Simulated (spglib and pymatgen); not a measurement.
Er2(NiB2)3 in Cmmm

Space group Cmmm (No. 65); a = 7.6484 Å, b = 8.5842 Å, c = 3.4340 Å, α = β = γ = 90.00°

```tsv
atom	site	symmetry	x	y	z
Er	4i	m2m	0.0000	0.2247	0.0000
Ni	4g	2mm	0.2732	0.0000	0.0000
Ni	2c	mmm	0.0000	0.5000	0.5000
B	4h	2mm	0.3872	0.5000	0.5000
B	8q	..m	0.2662	0.1498	0.5000
```

### Question
Describe the stacking of atomic layers parallel to (110) and the surface mesh of an ideal cut.

### Answer
Surface mesh 3.434 Å × 5.749 Å, angle 90.0°, area 19.74 Å². The stacking repeats (up to a lateral shift) every 5.711 Å. Layers (atoms within 0.1 Å grouped), per mesh:

| layer | height (Å) | atoms | gap to next (Å) |
|---|---|---|---|
| 1 | 0.01 | B2 | 0.63 |
| 2 | 0.64 | Er | 0.28 |
| 3 | 0.92 | Ni | 0.82 |
| 4 | 1.73 | B | 0.48 |
| 5 | 2.21 | Ni | 0.48 |
| 6 | 2.69 | B | 0.82 |
| 7 | 3.51 | Ni | 0.28 |
| 8 | 3.78 | Er | 0.63 |
| 9 | 4.41 | B2 | 1.31 |

Structure: Materials Project mp-4071, relaxed with DFT. By spglib and pymatgen, symprec 0.01 Å.
